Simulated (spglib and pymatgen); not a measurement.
Total pair distribution g(r) of the ideal crystal, all pairs weighted alike, broadened by a Gaussian of σ = 0.08 Å:

```csv
r (Å),g(r)
1.6,0.00
1.7,0.09
1.8,0.68
1.9,1.41
2.0,1.06
2.1,0.35
2.2,0.91
2.3,2.42
2.4,1.98
2.5,0.91
2.6,0.62
2.7,1.44
2.8,2.01
2.9,1.49
3.0,0.70
3.1,0.52
3.2,0.70
3.3,0.65
3.4,0.46
3.5,0.75
3.6,0.76
3.7,0.49
3.8,0.71
3.9,1.01
4.0,1.38
4.1,1.97
4.2,1.79
4.3,1.23
4.4,1.10
4.5,1.19
4.6,0.90
4.7,0.75
4.8,0.83
4.9,0.94
5.0,0.96
5.1,0.67
5.2,0.49
5.3,1.00
5.4,1.37
5.5,1.11
5.6,0.80
5.7,0.85
5.8,1.18
5.9,1.13
6.0,0.88
```

Q: Which structure gives this pair distribution?
(A) NaDyO2, I4₁/amd, origin choice 1 (No. 141), a = b = 4.5848 Å, c = 10.2515 Å, α = β = γ = 90.00°
(B) Dy2VO5, P2₁/c (No. 14), a = 9.3880 Å, b = 7.0605 Å, c = 6.7996 Å, α = γ = 90.00°, β = 100.81°
(C) NbVO4, I-4m2 (No. 119), a = b = 3.9495 Å, c = 9.9000 Å, α = β = γ = 90.00°
(D) DyNbO4, P2/c (No. 13), a = 5.1242 Å, b = 5.4388 Å, c = 5.3291 Å, α = γ = 90.00°, β = 95.58°

A: D, DyNbO4, P2/c (No. 13), a = 5.1242 Å, b = 5.4388 Å, c = 5.3291 Å, α = γ = 90.00°, β = 95.58°

Other candidates: NbVO4, DFT-relaxed, Materials Project mp-754611; NaDyO2, DFT-relaxed, Materials Project mp-755883; Dy2VO5, DFT-relaxed, Materials Project mp-1200746.

Structure: Materials Project mp-1178380, relaxed with DFT. Analysis: spglib and pymatgen, 0.01 Å.
